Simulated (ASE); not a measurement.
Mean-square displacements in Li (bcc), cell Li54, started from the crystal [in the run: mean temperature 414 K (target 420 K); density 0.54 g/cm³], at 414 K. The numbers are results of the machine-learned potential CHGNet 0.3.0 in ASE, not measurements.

```csv
t (ps),MSD Li (Å²)
0.024,0.078
0.035,0.149
0.048,0.252
0.069,0.392
0.098,0.486
0.140,0.495
0.198,0.469
0.281,0.437
0.398,0.469
0.564,0.413
0.799,0.460
1.133,0.418
```

Question: Do the atoms diffuse, and how far do they move about their mean positions?

Answer: No diffusion is seen within 2.3 ps, and the crystal keeps its order. The plateau (mean over lags of 0.4 to 1.4 ps) is twice the mean-square displacement from the mean position: Li 0.43 Å², so about 0.46 Å rms.
